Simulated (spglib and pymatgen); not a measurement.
K2DyCl5 in Pnma

```cif
data_Cl20Dy4K8
_chemical_formula_sum 'K8 Dy4 Cl20'
_space_group_name_H-M_alt 'Pnma'
_space_group_IT_number 62
_space_group_name_Hall '-P 2ac 2n'
_cell_length_a 12.66536
_cell_length_b 8.54468
_cell_length_c 7.91673
_cell_angle_alpha 90.000
_cell_angle_beta 90.000
_cell_angle_gamma 90.000
loop_
_space_group_symop_operation_xyz
  'x, y, z'
  '-x, -y, -z'
  '-x+1/2, -y, z+1/2'
  'x+1/2, y, -z+1/2'
  'x+1/2, -y+1/2, -z+1/2'
  '-x+1/2, y+1/2, z+1/2'
  '-x, y+1/2, -z'
  'x, -y+1/2, z'
loop_
_atom_site_label
_atom_site_type_symbol
_atom_site_symmetry_multiplicity
_atom_site_Wyckoff_symbol
_atom_site_fract_x
_atom_site_fract_y
_atom_site_fract_z
_atom_site_occupancy
K1 K 8 d 0.17148 0.00540 0.55666 1
Dy1 Dy 4 c 0.00495 0.25000 0.07523 1
Cl1 Cl 4 c 0.30030 0.25000 0.34336 1
Cl2 Cl 4 c 0.17731 0.25000 0.88170 1
Cl3 Cl 4 c 0.00990 0.25000 0.41685 1
Cl4 Cl 8 d 0.07257 0.54359 0.16495 1
```

Problem. Do the factor-group analysis of the Γ-point phonons.

Solution. Point group mmm, 32 atoms in the primitive cell, 96 modes. Γ = 14Ag + 10B1g + 14B2g + 10B3g + 10Au + 14B1u + 10B2u + 14B3u. Acoustic: B1u + B2u + B3u. IR active: 13B1u + 9B2u + 13B3u. Raman active: 14Ag + 10B1g + 14B2g + 10B3g. Silent: 10Au. (Labels as in phonopy's character tables, standard setting.)

The structure is the DFT-relaxed one (GGA, GGA+U or r2SCAN) of Materials Project entry mp-1212062. By spglib and pymatgen, symprec 0.01 Å.
